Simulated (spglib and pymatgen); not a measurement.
# Dy$_{6}$GaNi$_{2}$: a form to analyse

An unreduced description of a crystal follows.

```yaml
crystal:
  lattice:
    - [-4.60787, 4.79677, 4.93160]
    - [0.00000, -9.59354, 9.86321]
    - [0.00000, 9.59354, 0.00000]
  atoms:
    - { symbol: Dy, position: [0.78729, 0.10581, 0.71211] }
    - { symbol: Dy, position: [0.74651, 0.45375, 0.90112] }
    - { symbol: Dy, position: [0.93377, 0.53257, 0.56563] }
    - { symbol: Dy, position: [0.93377, 0.53257, 0.20699] }
    - { symbol: Dy, position: [0.36053, 0.58583, 0.92228] }
    - { symbol: Dy, position: [0.97455, 0.18463, 0.01798] }
    - { symbol: Dy, position: [0.78729, 0.10581, 0.35347] }
    - { symbol: Dy, position: [0.97455, 0.83973, 0.67308] }
    - { symbol: Dy, position: [0.74651, 0.79865, 0.24602] }
    - { symbol: Dy, position: [0.36053, 0.05255, 0.99682] }
    - { symbol: Dy, position: [0.36053, 0.58583, 0.53010] }
    - { symbol: Dy, position: [0.36053, 0.05255, 0.38900] }
    - { symbol: Ga, position: [0.36053, 0.31919, 0.45955] }
    - { symbol: Ga, position: [0.36053, 0.81919, 0.95955] }
    - { symbol: Ni, position: [0.36053, 0.19688, 0.83724] }
    - { symbol: Ni, position: [0.36053, 0.44150, 0.08186] }
    - { symbol: Ni, position: [0.36053, 0.81919, 0.60900] }
    - { symbol: Ni, position: [0.36053, 0.81919, 0.31010] }
```

Task: Determine the space group and list the independent atoms.

Result: Orthorhombic, point group mmm, Pearson symbol oI36; the primitive cell holds 18 atoms. Sites, in one of the equivalent choices of origin:

Space group Immm (No. 71); a = 9.216 Å, b = 9.594 Å, c = 9.863 Å, α = 90.00°, β = 90.00°, γ = 90.00°

```tsv
atom	site	symmetry	x	y	z
Dy	8l	m..	0.0000	0.3039	0.2666
Dy	8m	.m.	0.1930	0.0000	0.3276
Dy	8n	..m	0.2134	0.1793	0.0000
Ga	2b	mmm	0.5000	0.0000	0.0000
Ga	2d	mmm	0.0000	0.5000	0.0000
Ni	4h	m2m	0.0000	0.1494	0.5000
Ni	4i	mm2	0.0000	0.0000	0.1223
```

The structure is the DFT-relaxed one (GGA, GGA+U or r2SCAN) of Materials Project entry mp-1189487. By spglib and pymatgen, symprec 0.01 Å.
